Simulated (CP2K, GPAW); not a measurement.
A CP2K input for a self-consistent single point of BPt₂ (P1, 6 atoms in the cell) (DFT LDA (Pade form), GPW, DZVP-MOLOPT-SR-GTH basis, GTH-PADE potentials (GTH_POTENTIALS)):

```
&GLOBAL
  PROJECT bulk
  RUN_TYPE ENERGY_FORCE
  PRINT_LEVEL MEDIUM
&END GLOBAL
&FORCE_EVAL
  METHOD Quickstep
  STRESS_TENSOR ANALYTICAL
  &DFT
    BASIS_SET_FILE_NAME BASIS_MOLOPT
    POTENTIAL_FILE_NAME GTH_POTENTIALS
    &QS
      METHOD GPW
      EPS_DEFAULT 1E-10
    &END QS
    &MGRID
      CUTOFF 500
      REL_CUTOFF 60
      NGRIDS 5
    &END MGRID
    &SCF
      SCF_GUESS ATOMIC
      EPS_SCF 1E-6
      MAX_SCF 100
      ADDED_MOS 13
      &DIAGONALIZATION
        ALGORITHM STANDARD
      &END DIAGONALIZATION
      &MIXING
        METHOD BROYDEN_MIXING
        ALPHA 0.3
        NBUFFER 8
      &END MIXING
      &SMEAR ON
        METHOD FERMI_DIRAC
        ELECTRONIC_TEMPERATURE [K] 1578.21
      &END SMEAR
    &END SCF
    &KPOINTS
      SCHEME MONKHORST-PACK 8 8 2
      GAMMA_CENTERED T
    &END KPOINTS
    &XC
      &XC_FUNCTIONAL PADE
      &END XC_FUNCTIONAL
    &END XC
    &PRINT
      &MO
        EIGENVALUES T
        OCCUPATION_NUMBERS T
        NDIGITS 8
        FILENAME mo
        &EACH
          QS_SCF 0
        &END EACH
        ADD_LAST NUMERIC
      &END MO
      &MULLIKEN ON
      &END MULLIKEN
    &END PRINT
  &END DFT
  &SUBSYS
    &CELL
      ABC 2.92831000 2.92831013 10.35722000
      ALPHA_BETA_GAMMA 90.00000000 90.00000000 119.99999853
      PERIODIC XYZ
    &END CELL
    &COORD
      B        1.46376261     0.84382565     7.77945294
      B        0.00028990     1.67868910     2.58053243
      Pt       1.48076437     0.85543541     3.99944050
      Pt      -0.02286424     1.70443448     6.36019273
      Pt      -0.01472061     1.68092584     9.15410461
      Pt       1.48523151     0.84466506     1.19793678
    &END COORD
    &KIND B
      BASIS_SET DZVP-MOLOPT-SR-GTH-q3
      POTENTIAL GTH-PADE-q3
    &END KIND
    &KIND Pt
      BASIS_SET DZVP-MOLOPT-SR-GTH-q18
      POTENTIAL GTH-PADE-q18
    &END KIND
  &END SUBSYS
  &PRINT
    &FORCES ON
    &END FORCES
    &STRESS_TENSOR ON
    &END STRESS_TENSOR
  &END PRINT
&END FORCE_EVAL
```

Problem. Translate this input to GPAW.

Solution. This is the input that was run; spellings and numerical settings could be chosen otherwise.

```python
from ase import Atoms
from ase.units import GPa
from gpaw import GPAW, PW, FermiDirac

atoms = Atoms(['B', 'B', 'Pt', 'Pt', 'Pt', 'Pt'],
              cell=[[2.928310, 0.000000, 0.000000],
                    [-1.464155, 2.535991, 0.000000],
                    [0.000000, 0.000000, 10.357220]],
              scaled_positions=[[0.666236, 0.332740, 0.751114],
                                [0.331072, 0.661946, 0.249153],
                                [0.674331, 0.337318, 0.386150],
                                [0.328241, 0.672098, 0.614083],
                                [0.326387, 0.662828, 0.883838],
                                [0.673733, 0.333071, 0.115662]],
              pbc=True)

calc = GPAW(mode=PW(950),
            xc='LDA',
            kpts={'size': (8, 8, 2), 'gamma': True},
            occupations=FermiDirac(0.136),
            nbands=-12,
            convergence={'forces': 0.001},
            symmetry={'symmorphic': False, 'tolerance': 0.0005},
            maxiter=120)

atoms.calc = calc

energy = atoms.get_potential_energy()
print('Energy (eV):', round(energy, 6))
forces = atoms.get_forces()
print('Forces (eV/Ang):')
print(forces.round(5))
stress = atoms.get_stress()
print('Stress (GPa, Voigt):', (stress / GPa).round(4))
```

Basis, cutoffs, solver keys and any potentials are the target program's own. This input uses DFT LDA (Perdew-Wang 92), plane waves, GPAW PAW datasets LDA (gpaw-data 1.0.1). LDA parametrisations can differ slightly between programs.

The starting cell comes from a database of computed structures (which also holds hypothetical and non-ambient phases and stackings), without a prior relaxation at this level. Its atoms were displaced at random from the sites of space group no. 194.
